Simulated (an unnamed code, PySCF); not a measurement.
Constitutional and geometric isomers with formula C2H2O2. Isolated molecules, 0 K electronic values unless said otherwise. One relaxed conformer stands for each flexible species; it need not be the lowest. Strings in code marks are SMILES.

Quantity: electronic energy of isomers of C2H2O2 relative to `O=CC=O` (O–C–C–O torsion 180°), in eV. The restricted reference of `O=CC=O` is unstable towards unrestricted orbitals.

Level 1: frozen-core CCSD(T)/cc-pVTZ // B3LYP-D3(BJ)/def2-TZVP (unnamed code)
Level 2: B3LYP-D3(BJ)/def2-TZVP (PySCF)
Level 3: PBE-D3(BJ)/def2-TZVP // B3LYP-D3(BJ)/def2-TZVP (PySCF)
Level 4: frozen-core MP2/6-31G* // B3LYP-D3(BJ)/def2-TZVP (PySCF)

```tsv
species	level 2	level 3	level 4
`O=C=CO`	0.60	0.50	0.95
`O=C1CO1`	0.405	0.143	0.348
```

Q: What does level 1 give for each?

A: 
- `O=C=CO`: 0.69
- `O=C1CO1`: 0.413
